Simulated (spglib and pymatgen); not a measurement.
```yaml
crystal:
  lattice:
    - [3.03873, -7.62207, 0.00000]
    - [3.03873, 7.62207, 0.00000]
    - [0.00000, 0.00000, 8.07113]
  atoms:
    - { symbol: La, position: [0.11460, 0.88540, 0.58177] }
    - { symbol: La, position: [0.88540, 0.11460, 0.41823] }
    - { symbol: La, position: [0.38540, 0.61460, 0.08177] }
    - { symbol: La, position: [0.61460, 0.38540, 0.91823] }
    - { symbol: Al, position: [0.03430, 0.46570, 0.75000] }
    - { symbol: Al, position: [0.96570, 0.53430, 0.25000] }
    - { symbol: Al, position: [0.46570, 0.03430, 0.25000] }
    - { symbol: Al, position: [0.53430, 0.96570, 0.75000] }
    - { symbol: Al, position: [0.00000, 0.00000, 0.00000] }
    - { symbol: Al, position: [0.50000, 0.50000, 0.50000] }
    - { symbol: Ge, position: [0.70064, 0.79936, 0.75000] }
    - { symbol: Ge, position: [0.29936, 0.20064, 0.25000] }
    - { symbol: Ge, position: [0.79936, 0.70064, 0.25000] }
    - { symbol: Ge, position: [0.20064, 0.29936, 0.75000] }
    - { symbol: Ge, position: [0.68710, 0.31290, 0.55399] }
    - { symbol: Ge, position: [0.31290, 0.68710, 0.44601] }
    - { symbol: Ge, position: [0.81290, 0.18710, 0.05399] }
    - { symbol: Ge, position: [0.18710, 0.81290, 0.94601] }
```

### Question
Compute the reciprocal basis b1, b2, b3 (a_i·b_j = 2π δ_ij).

### Answer
rows in 1/Å:
```
 1.0338  -0.4122   0.0000
 1.0338   0.4122   0.0000
 0.0000   0.0000   0.7785
```

Zone volume 0.6635 Å⁻³.

### Question
How many irreducible k-points remain of a Γ-centred 8×8×6 mesh, with time reversal?

### Answer
84 of 384.

Structure: Materials Project mp-669456, relaxed with DFT. Analysis: spglib and pymatgen, 0.01 Å.
